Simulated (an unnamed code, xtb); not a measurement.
System: PbBr2, net charge -1, doublet state. 
Coordinates optimised at B3LYP-D3(BJ)/def2-TZVP (unnamed code):
```
Pb
Br 1 2.8013
Br 1 2.8013 2 103.87
```
Charge -1, spin multiplicity 2.

Harmonic wavenumbers from GFN2-xTB (xtb, at its own minimum), cm⁻¹: 43, 151, 160.

### Question
Give the harmonic wavenumbers at B3LYP-D3(BJ)/def2-TZVP (unnamed code, finite differences of forces, unscaled).

### Answer
45, 146, 158 cm⁻¹. Zero-point energy 0.5 kcal/mol.

### Question
From these and the geometry, give the ideal-gas thermochemistry at 298.15 K and 1 atm (rigid rotor, harmonic oscillator).

### Answer
Point group C2v, rotational symmetry number 2. Rotational constants 1.878, 0.6501, 0.4829 GHz. S(trans) 43.59, S(rot) 29.30, S(vib) 10.32, S(elec, spin only) 1.38, S 84.6 cal/(mol K). H(298) - H(0) 3.70 kcal/mol; G - E(el) -21.0 kcal/mol.
